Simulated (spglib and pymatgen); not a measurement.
Space group P4/nmm, origin choice 1 (No. 129); a = b = 4.326 Å, c = 7.114 Å, α = β = γ = 90.00°

```tsv
atom	site	symmetry	x	y	z
La	2c	4mm	0.0000	0.5000	0.3301
Mn	2a	-4m2	0.0000	0.0000	0.0000
Si	2c	4mm	0.5000	0.0000	0.1976
```

### Question
List all atoms of the conventional cell.

### Answer
6 atoms, in fractional coordinates:

| atom | x | y | z |
|---|---|---|---|
| La | 0.0000 | 0.5000 | 0.3301 |
| La | 0.5000 | 0.0000 | 0.6699 |
| Mn | 0.0000 | 0.0000 | 0.0000 |
| Mn | 0.5000 | 0.5000 | 0.0000 |
| Si | 0.0000 | 0.5000 | 0.8024 |
| Si | 0.5000 | 0.0000 | 0.1976 |

The structure is the DFT-relaxed one (GGA, GGA+U or r2SCAN) of Materials Project entry mp-19737. Worked out with spglib and pymatgen to 0.01 Å.
